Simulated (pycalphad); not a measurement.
Phase fractions of Al-7.375Cu-0.08627Mg (wt.%)

Computed with pycalphad from the COST 507 light-alloy database (1999), at 1 atm. The database dates from 1999; later assessments differ in places, in temperatures and in the compounds included. Amounts are mole fractions of atoms. Diffusion is slow at the low end, where real alloys seldom reach equilibrium.

| T (°C) | liquid | fcc | ALCU_THETA | SPHASE |
|---|---|---|---|---|
| 667 | 1.000 | - | - | - |
| 627 | 0.550 | 0.450 | - | - |
| 587 | 0.184 | 0.816 | - | - |
| 547 | [?] | [?] | - | - |
| 507 | - | 0.950 | 0.050 | - |
| 467 | - | 0.934 | 0.066 | - |
| 427 | - | 0.924 | 0.076 | - |
| 387 | - | [?] | [?] | - |
| 347 | - | 0.911 | 0.089 | - |
| 307 | - | 0.907 | 0.093 | - |
| 267 | - | 0.905 | 0.095 | - |
| 227 | - | 0.904 | 0.096 | - |
| 187 | - | 0.903 | 0.097 | - |
| 147 | - | 0.902 | 0.097 | 0.001 |
| 107 | - | 0.901 | 0.096 | 0.003 |

Problem. Fill in the missing entries.

Solution. 
- 547, liquid: 0.051
- 547, fcc: 0.949
- 387, fcc: 0.916
- 387, ALCU_THETA: 0.084

Database names, with the compositions (at.%) that they take in these runs: ALCU_THETA: Al 67 Cu 32; SPHASE: Al 50 Cu 25 Mg 25.
